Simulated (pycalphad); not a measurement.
Computed with pycalphad from the COST 507 light-alloy database (1999), at 1 atm. The database dates from 1999; later assessments differ in places, in temperatures and in the compounds included. Amounts are mole fractions of atoms.

Task: Give the equilibrium state of W-3.63Al (at.%) at 550 K.

Result: 
```
T = 550.00 K, P = 101325 Pa, N = 1 mol of atoms
G = -20542 J/mol, H = 5996 J/mol, S = 48.25 J/(mol K)  (SER reference)
chemical potentials (J/mol): W -20158, Al -30729
phase             fraction       x(W)      x(Al)
BCC_A2              0.9896     0.9717     0.0283
AL4W                0.0104     0.2000     0.8000
```

Database names, with the compositions (at.%) that they take in these runs: AL4W: Al 80 W 20. BCC_A2 is bcc.
